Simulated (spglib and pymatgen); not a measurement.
Space group I4/mmm (No. 139); a = 4.150 Å, b = 4.150 Å, c = 9.707 Å, α = 90.00°, β = 90.00°, γ = 90.00°

| atom | site | symmetry | x | y | z |
|---|---|---|---|---|---|
| Lu | 2a | 4/mmm | 0.0000 | 0.0000 | 0.0000 |
| Si | 4e | 4mm | 0.0000 | 0.0000 | 0.3825 |
| Pt | 4d | -4m2 | 0.0000 | 0.5000 | 0.2500 |

In the conventional cell, repeated periodically, the Si atom at (0.0000, 0.0000, 0.3825) of the first cell is replaced by Sc; no atom relaxes.

What space group results, and how do the sites split?

Tetragonal, point group 4mm (order 8, from 16), Pearson symbol tP10. Sites in one of the equivalent settings:

Space group P4mm (No. 99); a = 4.150 Å, b = 4.150 Å, c = 9.707 Å, α = 90.00°, β = 90.00°, γ = 90.00°

```json
[
 {"atom": "Lu", "site": "1a", "symmetry": "4mm", "x": "0.0000", "y": "0.0000", "z": "0.0000"},
 {"atom": "Si", "site": "1b", "symmetry": "4mm", "x": "0.5000", "y": "0.5000", "z": "0.1175"},
 {"atom": "Sc", "site": "1a", "symmetry": "4mm", "x": "0.0000", "y": "0.0000", "z": "0.3825"},
 {"atom": "Pt", "site": "2c", "symmetry": "2mm.", "x": "0.0000", "y": "0.5000", "z": "0.2500"},
 {"atom": "Lu", "site": "1b", "symmetry": "4mm", "x": "0.5000", "y": "0.5000", "z": "0.5000"},
 {"atom": "Si", "site": "1a", "symmetry": "4mm", "x": "0.0000", "y": "0.0000", "z": "0.6175"},
 {"atom": "Si", "site": "1b", "symmetry": "4mm", "x": "0.5000", "y": "0.5000", "z": "0.8825"},
 {"atom": "Pt", "site": "2c", "symmetry": "2mm.", "x": "0.0000", "y": "0.5000", "z": "0.7500"}
]
```

Coordinates from mp-7109 of the Materials Project (computed, not measured). By spglib and pymatgen, symprec 0.01 Å.
